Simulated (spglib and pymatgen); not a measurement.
# Na₆Sn₂Se₇: one structure

An unreduced description of a crystal follows.

```cif
data_Na12Se14Sn4
_chemical_formula_sum 'Na12 Se14 Sn4'
_space_group_name_H-M_alt 'P 1'
_space_group_IT_number 1
_cell_length_a 7.41719
_cell_length_b 16.42478
_cell_length_c 11.22045
_cell_angle_alpha 90.000
_cell_angle_beta 139.146
_cell_angle_gamma 77.210
loop_
_space_group_symop_operation_xyz
  'x, y, z'
loop_
_atom_site_label
_atom_site_type_symbol
_atom_site_fract_x
_atom_site_fract_y
_atom_site_fract_z
_atom_site_occupancy
Na1 Na 0.88471 0.08465 0.31791 1
Na2 Na 0.11391 0.19675 0.73331 1
Na3 Na 0.11391 0.69675 0.77511 1
Na4 Na 0.32011 0.26225 0.46211 1
Na5 Na 0.38471 0.33465 0.13961 1
Na6 Na 0.88471 0.58465 0.96131 1
Na7 Na 0.38471 0.83465 0.63961 1
Na8 Na 0.65551 0.97255 0.50411 1
Na9 Na 0.65551 0.47255 0.54591 1
Na10 Na 0.44931 0.90705 0.02671 1
Na11 Na 0.44931 0.40705 0.81711 1
Na12 Na 0.32011 0.76225 0.25251 1
Se1 Se 0.67511 0.73225 0.01121 1
Se2 Se 0.82051 0.81865 0.42391 1
Se3 Se 0.51111 0.15525 0.33711 1
Se4 Se 0.09431 0.43705 0.22081 1
Se5 Se 0.94891 0.85065 0.85531 1
Se6 Se 0.94891 0.35065 0.48811 1
Se7 Se 0.09431 0.93705 0.26801 1
Se8 Se 0.88471 0.08465 0.84101 1
Se9 Se 0.25831 0.01405 0.71071 1
Se10 Se 0.88471 0.58465 0.43821 1
Se11 Se 0.82051 0.31865 0.79111 1
Se12 Se 0.67511 0.23225 0.05841 1
Se13 Se 0.25831 0.51405 0.94211 1
Se14 Se 0.51111 0.65525 0.56851 1
Sn1 Sn 0.97511 0.69925 0.34761 1
Sn2 Sn 0.79431 0.97005 0.93161 1
Sn3 Sn 0.97511 0.19925 0.02201 1
Sn4 Sn 0.79431 0.47005 0.25721 1
```

**Question.** Reduce this cell to its standard setting and name the space group.

**Answer.** Monoclinic, point group 2/m, Pearson symbol mS60; the primitive cell holds 30 atoms. Sites, in one of the equivalent choices of origin:

Space group C2/c (No. 15); a = 9.704 Å, b = 11.220 Å, c = 16.002 Å, α = γ = 90.00°, β = 105.01°

| atom | site | symmetry | x | y | z |
|---|---|---|---|---|---|
| Na | 4e | 2 | 0.0000 | 0.4283 | 0.2500 |
| Na | 8f | 1 | 0.1047 | 0.1452 | 0.5724 |
| Na | 8f | 1 | 0.2733 | 0.2291 | 0.1379 |
| Na | 4b | -1 | 0.0000 | 0.5000 | 0.0000 |
| Sn | 8f | 1 | 0.1598 | 0.0872 | 0.3646 |
| Se | 8f | 1 | 0.0428 | 0.2736 | 0.3976 |
| Se | 4e | 2 | 0.0000 | 0.0486 | 0.7500 |
| Se | 8f | 1 | 0.3838 | 0.1343 | 0.3206 |
| Se | 8f | 1 | 0.2981 | 0.4336 | 0.0160 |

The structure is the DFT-relaxed one (GGA, GGA+U or r2SCAN) of Materials Project entry mp-16889. Worked out with spglib and pymatgen to 0.01 Å.
